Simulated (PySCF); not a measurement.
Gas-phase reaction: PH₃ + SiH₂ → H₃SiPH₂

Computed with PySCF and rigid-rotor harmonic-oscillator thermochemistry at 1 bar. † marks an energy on the PBE0/def2-TZVP geometry and frequencies. MP2 and CCSD(T) freeze the core. All species are closed-shell singlets. MP2 isn't extrapolated to the basis-set limit. CCSD(T) isn't extrapolated to the basis-set limit.

ωB97X-V/def2-TZVP† gives ΔH°(298 K) = -254 kJ.

Q: What do MP2/def2-SVP†, PBE/def2-TZVP†, CCSD(T)/def2-SVP† give?

A: MP2/def2-SVP†: -243 kJ; PBE/def2-TZVP†: -248 kJ; CCSD(T)/def2-SVP†: -222 kJ. For scale, ΔH°(298 K) is -254 kJ at this level, -238 kJ at ωB97M-V/def2-TZVP†, and runs from -278 to -216 kJ over the 20 levels computed.
